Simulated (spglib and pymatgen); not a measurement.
Space group Pnnm (No. 58); a = 9.231 Å, b = 10.047 Å, c = 6.396 Å, α = β = γ = 90.00°

| atom | site | symmetry | x | y | z |
|---|---|---|---|---|---|
| Si | 4g | ..m | 0.2391 | 0.1166 | 0.5000 |
| Ag | 8h | 1 | 0.3922 | 0.3767 | 0.2551 |
| Ag | 8h | 1 | 0.0664 | 0.3772 | 0.2788 |
| Ag | 4g | ..m | 0.2982 | 0.0961 | 0.0000 |
| O | 4g | ..m | 0.2286 | 0.4526 | 0.0000 |
| O | 4g | ..m | 0.1063 | 0.7019 | 0.0000 |
| O | 8h | 1 | 0.1466 | 0.1512 | 0.2832 |

Generate every atomic position in the conventional cell.

40 atoms, in fractional coordinates:

```json
[
 {"atom": "Si", "x": "0.2391", "y": "0.1166", "z": "0.5000"},
 {"atom": "Si", "x": "0.2609", "y": "0.6166", "z": "0.0000"},
 {"atom": "Si", "x": "0.7391", "y": "0.3834", "z": "0.0000"},
 {"atom": "Si", "x": "0.7609", "y": "0.8834", "z": "0.5000"},
 {"atom": "Ag", "x": "0.1078", "y": "0.8767", "z": "0.2449"},
 {"atom": "Ag", "x": "0.1078", "y": "0.8767", "z": "0.7551"},
 {"atom": "Ag", "x": "0.3922", "y": "0.3767", "z": "0.2551"},
 {"atom": "Ag", "x": "0.3922", "y": "0.3767", "z": "0.7449"},
 {"atom": "Ag", "x": "0.6078", "y": "0.6233", "z": "0.2551"},
 {"atom": "Ag", "x": "0.6078", "y": "0.6233", "z": "0.7449"},
 {"atom": "Ag", "x": "0.8922", "y": "0.1233", "z": "0.2449"},
 {"atom": "Ag", "x": "0.8922", "y": "0.1233", "z": "0.7551"},
 {"atom": "Ag", "x": "0.0664", "y": "0.3772", "z": "0.2788"},
 {"atom": "Ag", "x": "0.0664", "y": "0.3772", "z": "0.7212"},
 {"atom": "Ag", "x": "0.4336", "y": "0.8772", "z": "0.2212"},
 {"atom": "Ag", "x": "0.4336", "y": "0.8772", "z": "0.7788"},
 {"atom": "Ag", "x": "0.5664", "y": "0.1228", "z": "0.2212"},
 {"atom": "Ag", "x": "0.5664", "y": "0.1228", "z": "0.7788"},
 {"atom": "Ag", "x": "0.9336", "y": "0.6228", "z": "0.2788"},
 {"atom": "Ag", "x": "0.9336", "y": "0.6228", "z": "0.7212"},
 {"atom": "Ag", "x": "0.2018", "y": "0.5961", "z": "0.5000"},
 {"atom": "Ag", "x": "0.2982", "y": "0.0961", "z": "0.0000"},
 {"atom": "Ag", "x": "0.7018", "y": "0.9039", "z": "0.0000"},
 {"atom": "Ag", "x": "0.7982", "y": "0.4039", "z": "0.5000"},
 {"atom": "O", "x": "0.2286", "y": "0.4526", "z": "0.0000"},
 {"atom": "O", "x": "0.2714", "y": "0.9526", "z": "0.5000"},
 {"atom": "O", "x": "0.7286", "y": "0.0474", "z": "0.5000"},
 {"atom": "O", "x": "0.7714", "y": "0.5474", "z": "0.0000"},
 {"atom": "O", "x": "0.1063", "y": "0.7019", "z": "0.0000"},
 {"atom": "O", "x": "0.3937", "y": "0.2019", "z": "0.5000"},
 {"atom": "O", "x": "0.6063", "y": "0.7981", "z": "0.5000"},
 {"atom": "O", "x": "0.8937", "y": "0.2981", "z": "0.0000"},
 {"atom": "O", "x": "0.1466", "y": "0.1512", "z": "0.2832"},
 {"atom": "O", "x": "0.1466", "y": "0.1512", "z": "0.7168"},
 {"atom": "O", "x": "0.3534", "y": "0.6512", "z": "0.2168"},
 {"atom": "O", "x": "0.3534", "y": "0.6512", "z": "0.7832"},
 {"atom": "O", "x": "0.6466", "y": "0.3488", "z": "0.2168"},
 {"atom": "O", "x": "0.6466", "y": "0.3488", "z": "0.7832"},
 {"atom": "O", "x": "0.8534", "y": "0.8488", "z": "0.2832"},
 {"atom": "O", "x": "0.8534", "y": "0.8488", "z": "0.7168"}
]
```

The structure is the DFT-relaxed one (GGA, GGA+U or r2SCAN) of Materials Project entry mp-1205049. Worked out with spglib and pymatgen to 0.01 Å.
